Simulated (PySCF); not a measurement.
Gas-phase reaction: Ga₂H₆ + 3 O₂ = 2 GaOH + 4 OH

Energies from PySCF, thermal terms from the rigid-rotor harmonic-oscillator model, ideal gas at 1 bar. † marks an energy on the PBE0/def2-TZVP geometry and frequencies; other levels use their own. MP2 and CCSD(T) freeze the core. 6-31G* has spherical d functions here. Open shells (unrestricted): O₂ (multiplicity 3), OH (multiplicity 2); the rest are closed-shell singlets. Spin-orbit splitting is ignored; it lowers the true energy and changes the entropy of OH. Ga: all electrons, no relativistic terms. Ga₂H₆, GaOH: computed as isolated molecules; such fragments, hydroxides, amides, oligomers or adducts are transient or little studied in the gas. MP2 isn't extrapolated to the basis-set limit. CCSD(T) isn't extrapolated to the basis-set limit.

```
level                ΔH°(298 K), kJ
-------------------  --------------
CCSD(T)/def2-TZVPP†               …
HF/6-31G*                         …
HF/def2-TZVP†                  -514
M06-2X/def2-TZVP†              -294
MP2/def2-TZVPP†                -263
```

Question: What belongs in the gaps?

Answer: 
- CCSD(T)/def2-TZVPP†, ΔH°(298 K), kJ: -288
- HF/6-31G*, ΔH°(298 K), kJ: -435
